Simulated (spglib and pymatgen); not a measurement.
## Li$_{6}$Br$_{3}$N structure problem

```yaml
crystal:
  lattice:
    - [4.19353, -4.04166, 0.00000]
    - [4.19353, 4.04166, 0.00000]
    - [-3.81825, 0.00000, 5.64716]
  atoms:
    - { symbol: Li, position: [0.14516, 0.14516, 0.85533] }
    - { symbol: Li, position: [0.85484, 0.85484, 0.14467] }
    - { symbol: Li, position: [0.67769, 0.03099, 0.77442] }
    - { symbol: Li, position: [0.32231, 0.96901, 0.22558] }
    - { symbol: Li, position: [0.96901, 0.32231, 0.22558] }
    - { symbol: Li, position: [0.03099, 0.67769, 0.77442] }
    - { symbol: Br, position: [0.76740, 0.23260, 0.50000] }
    - { symbol: Br, position: [0.23260, 0.76740, 0.50000] }
    - { symbol: Br, position: [0.50000, 0.50000, 0.00000] }
    - { symbol: N, position: [0.00000, 0.00000, 0.00000] }
```

Task: Give the reciprocal lattice vectors (with 2π) and the volume of the Brillouin zone.

Result: rows in 1/Å:
```
 0.7492  -0.7773   0.5065
 0.7492   0.7773   0.5065
 0.0000   0.0000   1.1126
```

Zone volume 1.296 Å⁻³.

Task: How many irreducible k-points remain of a Γ-centred 4×4×4 mesh, with time reversal?

Result: 24 of 64.

The structure is the DFT-relaxed one (GGA, GGA+U or r2SCAN) of Materials Project entry mp-34326. Analysis: spglib and pymatgen, 0.01 Å.
